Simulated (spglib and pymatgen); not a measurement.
# TbMgCo$_{4}$ in F-43m

Space group F-43m (No. 216); a = 7.009 Å, b = 7.009 Å, c = 7.009 Å, α = 90.00°, β = 90.00°, γ = 90.00°

```csv
atom,site,symmetry,x,y,z
Tb,4a,-43m,0.0000,0.0000,0.0000
Mg,4d,-43m,0.7500,0.7500,0.7500
Co,16e,.3m,0.3748,0.3748,0.3748
```

Q: What layers does a cut along (110) meet, and what is the surface unit cell?

A: Surface mesh 4.956 Å × 7.009 Å, angle 90.0°, area 34.74 Å². The stacking repeats (up to a lateral shift) every 2.478 Å. Layers (atoms within 0.1 Å grouped), per mesh:

```json
[
 {"layer": "1", "height (Å)": "0.00", "atoms": "Co2", "gap to next (Å)": "1.24"},
 {"layer": "2", "height (Å)": "1.24", "atoms": "Co2 Mg Tb", "gap to next (Å)": "1.24"}
]
```

The structure is the DFT-relaxed one (GGA, GGA+U or r2SCAN) of Materials Project entry mp-1070837. Analysis: spglib and pymatgen, 0.01 Å.
